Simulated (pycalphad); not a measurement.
**Effect of Cu content in Ni-Cu**

All values are pycalphad results on the COST 507 light-alloy database (1999) (1 atm), not direct measurements. The data set is of 1999 and partly superseded. Amounts are mole fractions of atoms. Kinetics are ignored, which matters at the lower temperatures.

```csv
alloy,liquidus (K),first solid,solidus (K),phases at 825 K
Ni-0.81Cu (at.%),?,fcc,?,fcc 1.00
Ni-1.08Cu (at.%),1725,fcc,1724,fcc 1.00
Ni-1.62Cu (at.%),1723,fcc,1722,fcc 1.00
Ni-2.16Cu (at.%),1722,fcc,1720,fcc 1.00
Ni-3.24Cu (at.%),1719,fcc,1716,fcc 1.00
```

**Question.** What belongs in the gaps?

**Answer.** 
- Ni-0.81Cu (at.%), liquidus (K): 1726
- Ni-0.81Cu (at.%), solidus (K): 1725
